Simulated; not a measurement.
A user runs the unnamed code on a sheet of YSb (4 atoms in the cell) and asks whether the run is sound. The aim is a self-consistent single point with DFT, PBE, plane waves, default PAW files.

Cell that was meant: a = 5.0522 Å, b = 5.0522 Å, c = 17.0150 Å, α = 90.00°, β = 90.00°, γ = 90.00°.

Part of the input:

Input for the unnamed code:
```yaml
# Y3Sb2
crystal:
  lattice:
    - [5.052170, 0.000000, 0.000000]
[...]
    - { symbol: Y, position: [-0.015963, 0.512700, 0.413935] }
    - { symbol: Sb, position: [0.000620, -0.008836, 0.499048] }
    - { symbol: Sb, position: [0.504397, 0.488901, 0.500935] }
    - { symbol: Y, position: [-0.025848, 0.512976, 0.414051] }
basis:
  ecutwfc: 420.0
kpoints:
```

The program printed (abridged):

```
WARN dft: RAYON_NUM_THREADS=1 ignored (pool sized by the plan → 1); use --threads N
Pseudopotentials: kind: paw
   [... lines left out ...]
Symmetry: 1 space group operations
Space group: P1 (ITA 1), of the structure as read, at distance tolerance 7.6e-5 Å
k-points: 10 of 16 (time reversal used)
Initial density: superposition of atomic densities (neutral atoms: chi_scale 0, normalization atom), corrected by the library's trained network
Initial wavefunctions: pseudopotential atomic-orbital guess
Eigensolver: davidson
Functional: x = pbe(κ = 0.804, μ = 0.2195149727645171), c = pbe(β = 0.06672455060314922)
SCF iter   1: F=—  HF=-132896.859490 eV  |F-HF|=—  |Δ(HF+E_count)|=         —  Δρ=5.01e0  dr2=1.87e5  ethr=1.77e-3  ⟨swp⟩=93.0  Hψ=27822  notcnv=26  defer=354
all-band conjugate gradients solve this SCF's bands
preconditioner: auto → LDOS
SCF iter   2: F=—  HF=-13850.703982 eV  |F-HF|=—  |Δ(HF+E_count)|=    1.19e5  S|Δr|=    0.00e0  Δρ=1.76e0  dr2=3.15e4  ethr=1.77e-3  ⟨swp⟩=46.0  Hψ=23227  notcnv=140  defer=61
   [... lines left out ...]
SCF iter  20: F=—  HF=8069.669935 eV  |F-HF|=—  |Δ(HF+E_count)|=   9.14e-7  S|Δr|=    0.00e0  Δρ=1.41e-5  dr2=1.31e-6  ethr=1.40e-8  ⟨swp⟩=3.9  Hψ=704  notcnv=0  defer=12
SCF iter  21: F=—  HF=8069.669935 eV  |F-HF|=—  |Δ(HF+E_count)|=   5.55e-8  S|Δr|=    0.00e0  Δρ=4.87e-6  dr2=3.06e-7  ethr=2.08e-9  ⟨swp⟩=5.6  Hψ=864  notcnv=0  defer=12
SCF iter  22: F=8069.669935 eV  HF=8069.669935 eV  |F-HF|=5.09e-9  |Δ(HF+E_count)|=  4.15e-10  S|Δr|=    0.00e0  Δρ=1.85e-6  dr2=3.12e-8  ethr=1.59e-10  ⟨swp⟩=40.6  Hψ=4532  notcnv=0
SCF 1 converged in 22 iterations: F = 8069.669935 eV  dr2 = 3.12e-8
Stability not checked (fill_not_monotonic)
Free energy (F): 8069.669935 eV
Internal energy: 8069.672989 eV  (E = F + TS)
E sigma→0 (E₀):  8069.670953 eV
Entropy (-TS):   -0.003054 eV (-0.611 meV/atom)
Fermi energy:    1.136354 eV
--- Forces (eV/Å), atoms counted from 1 ---
  atom   1  Y     -0.28109805    -0.61532824     0.84509092
  atom   2  Y  696040.07251876 -19434.70347884 -27509.70330401
  atom   3  Sb     0.48731504     1.07284317     0.76418195
   [... lines left out ...]
  atom   5  Y  -696039.02879040 19433.72380076 27507.32419702
--- Stress (GPa, compression-positive) ---
    12827.201341    -357.959135    -507.537059
     -357.959135      13.891585      14.343389
     -507.537058      14.343389      21.744639
  P = ⅓ Tr σ = 4287.6125 GPa (42876.125 kbar)
  The stress holds the Pulay correction. Without it, at fixed plane waves, as pw.x and ABINIT print it: P = 4287.0311 GPa
```

Q: Is anything amiss in this input, and did it matter?

A: The run is not sound. The fault is one atom entered twice. Two nuclei at or near one point give a huge ion-ion repulsion and overlapping cores, and the electron count is too high as well. To fix it, remove the duplicate atom. The run converged in 22 iterations without an error; against the sound input the largest force goes from 0.906 to 696900 eV/Å.

An input that runs soundly differs in these lines (not the only fix; some lines may just follow from the change or write a value another way):
```diff
-# Y3Sb2
+# YSb
-    - { symbol: Y, position: [-0.025848, 0.512976, 0.414051] }
```

With that input, the run converged in 9 iterations: free energy E − TS (on the zero of these files) -20665.7090 eV; Fermi level (on the code's own zero) 1.37 eV; pressure averaged over the cell with its vacuum 1.76 GPa; largest force (vector length) 0.906 eV/Å (DFT, PBE, plane waves, default PAW files).

On the sound input: the starting cell was generated: these elements placed on a structure prototype, without a prior relaxation; it need not be a known phase or ordering of this composition. Its atoms were displaced at random. Spin-orbit coupling is off.
